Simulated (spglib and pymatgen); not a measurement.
```cif
data_Lu16O56Sn16
_chemical_formula_sum 'Lu16 Sn16 O56'
_space_group_name_H-M_alt 'Fd-3m :1'
_space_group_IT_number 227
_space_group_name_Hall 'F 4d 2 3 -1d'
_cell_length_a 10.26542
_cell_length_b 10.26542
_cell_length_c 10.26542
_cell_angle_alpha 90.000
_cell_angle_beta 90.000
_cell_angle_gamma 90.000
loop_
_atom_site_label
_atom_site_type_symbol
_atom_site_symmetry_multiplicity
_atom_site_Wyckoff_symbol
_atom_site_fract_x
_atom_site_fract_y
_atom_site_fract_z
_atom_site_occupancy
Lu1 Lu 16 d 0.62500 0.62500 0.62500 1
Sn1 Sn 16 c 0.12500 0.12500 0.12500 1
O1 O 8 b 0.50000 0.50000 0.50000 1
O2 O 48 f 0.00000 0.00000 0.21668 1
```

### Question
Decompose the zone-centre vibrations into irreducible representations and say which are IR or Raman active.

### Answer
Point group m-3m, 22 atoms in the primitive cell, 66 modes. Γ = A1g + Eg + 2T1g + 4T2g + 3A2u + 3Eu + 8T1u + 4T2u. Acoustic: T1u. IR active: 7T1u. Raman active: A1g + Eg + 4T2g. Silent: 2T1g + 3A2u + 3Eu + 4T2u. (Labels as in phonopy's character tables, standard setting.)

### Question
Can this crystal be polar, piezoelectric or chiral, and how many independent tensor components has it?

### Answer
- Point group = m-3m
- Centre of inversion = yes
- Chiral (Sohncke) group = no
- Spontaneous polarisation = forbidden
- Dielectric tensor = 1 independent; non-zero ε11, ε22, ε33
- Piezoelectric tensor = all zero
- Elastic tensor = 3 independent; non-zero C11, C12, C13, C22, C23, C33, C44, C55, C66

(Cartesian frame: a along x, b in the xy plane; Voigt indices.)

The structure is the DFT-relaxed one (GGA, GGA+U or r2SCAN) of Materials Project entry mp-15170. By spglib and pymatgen, symprec 0.01 Å.
